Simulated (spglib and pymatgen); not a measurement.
## Sc$_{3}$RuC$_{4}$ in C2/m

Space group C2/m (No. 12); a = 12.829 Å, b = 4.479 Å, c = 6.682 Å, α = γ = 90.00°, β = 105.10°

```
atom  site  symmetry       x       y       z
----  ----  --------  ------  ------  ------
Sc      2b       2/m  0.0000  0.5000  0.0000
Sc      2d       2/m  0.0000  0.5000  0.5000
Sc      4i         m  0.1889  0.0000  0.0940
Sc      4i         m  0.1905  0.0000  0.5955
Ru      4i         m  0.0002  0.0000  0.7375
C       8j         1  0.1284  0.3404  0.3148
C       8j         1  0.3707  0.1593  0.1862
```

Q: Expand the sites to the full conventional cell.

A: 32 atoms, in fractional coordinates:

```tsv
atom	x	y	z
Sc	0.0000	0.5000	0.0000
Sc	0.5000	0.0000	0.0000
Sc	0.0000	0.5000	0.5000
Sc	0.5000	0.0000	0.5000
Sc	0.1889	0.0000	0.0940
Sc	0.3111	0.5000	0.9060
Sc	0.6889	0.5000	0.0940
Sc	0.8111	0.0000	0.9060
Sc	0.1905	0.0000	0.5955
Sc	0.3095	0.5000	0.4045
Sc	0.6905	0.5000	0.5955
Sc	0.8095	0.0000	0.4045
Ru	0.0002	0.0000	0.7375
Ru	0.4998	0.5000	0.2625
Ru	0.5002	0.5000	0.7375
Ru	0.9998	0.0000	0.2625
C	0.1284	0.3404	0.3148
C	0.1284	0.6596	0.3148
C	0.3716	0.1596	0.6852
C	0.3716	0.8404	0.6852
C	0.6284	0.1596	0.3148
C	0.6284	0.8404	0.3148
C	0.8716	0.3404	0.6852
C	0.8716	0.6596	0.6852
C	0.1293	0.3407	0.8138
C	0.1293	0.6593	0.8138
C	0.3707	0.1593	0.1862
C	0.3707	0.8407	0.1862
C	0.6293	0.1593	0.8138
C	0.6293	0.8407	0.8138
C	0.8707	0.3407	0.1862
C	0.8707	0.6593	0.1862
```

Structure: Materials Project mp-1179515, relaxed with DFT. By spglib and pymatgen, symprec 0.01 Å.
